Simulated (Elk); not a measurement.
Band structure of NaPt (P1, 2 atoms in the cell).

```
CELL_PARAMETERS angstrom
      2.85097     0.00000     0.00000
     -1.42548     2.46901     0.00000
      0.00000     0.00000     4.88983
ATOMIC_POSITIONS crystal
  Na 0.66306 0.36639 0.49971
  Pt 0.33694 0.63361 0.00029
```

Method: PBEsol, all-electron FP-LAPW, Elk's shipped species files, default APW+lo basis run with Elk.

Settings: xctype = 22; rgkmax = 7; stype = 0; swidth = 0.00183747 Ha; ngridk = 11 11 6; rmtscf = 0.9.

The starting cell comes from a database of computed structures (which also holds hypothetical and non-ambient phases and stackings), without a prior relaxation at this level. Its atoms were displaced at random from the sites of space group no. 187. Spin-orbit coupling is off. Spin polarisation is off. Values depend on the basis (sphere radii, cutoffs, local orbitals), which need not be converged.

Levels in eV from the Fermi level, bands 17 to 24:
```csv
point,17,18,19,20,21,22,23,24
Γ,-2.53,-2.53,-0.64,-0.61,0.60,3.83,15.61,17.14
M,-2.31,-1.21,0.60,0.61,3.76,5.78,7.42,9.65
K,-2.80,-2.72,-2.08,3.56,4.36,5.91,7.69,10.13
A,-2.93,-2.53,-2.52,-0.63,-0.62,8.10,12.70,15.85
L,-1.89,-1.23,0.59,1.37,2.60,4.65,6.21,12.56
H,-2.80,-2.78,-1.74,4.00,4.27,6.22,6.30,6.80
```

Bands cross the Fermi level along this path, so the cell is metallic at this level.
